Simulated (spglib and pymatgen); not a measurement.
## DyGa$_{3}$Cu in I-4m2

Space group I-4m2 (No. 119); a = b = 4.0395 Å, c = 10.6477 Å, α = β = γ = 90.00°

```csv
atom,site,symmetry,x,y,z
Dy,2a,-4m2,0.0000,0.0000,0.0000
Ga,4e,2mm.,0.0000,0.0000,0.3866
Ga,2c,-4m2,0.0000,0.5000,0.2500
Cu,2d,-4m2,0.5000,0.0000,0.2500
```

Question: Describe the stacking of atomic layers parallel to (001) and the surface mesh of an ideal cut.

Answer: Surface mesh 4.040 Å × 4.040 Å, angle 90.0°, area 16.32 Å². The stacking repeats (up to a lateral shift) every 5.324 Å. Layers (atoms within 0.1 Å grouped), per mesh:

| layer | height (Å) | atoms | gap to next (Å) |
|---|---|---|---|
| 1 | 0.00 | Ga | 1.21 |
| 2 | 1.21 | Dy | 1.21 |
| 3 | 2.42 | Ga | 1.45 |
| 4 | 3.87 | Cu Ga | 1.45 |

Coordinates from mp-1225592 of the Materials Project (computed, not measured). Analysis: spglib and pymatgen, 0.01 Å.
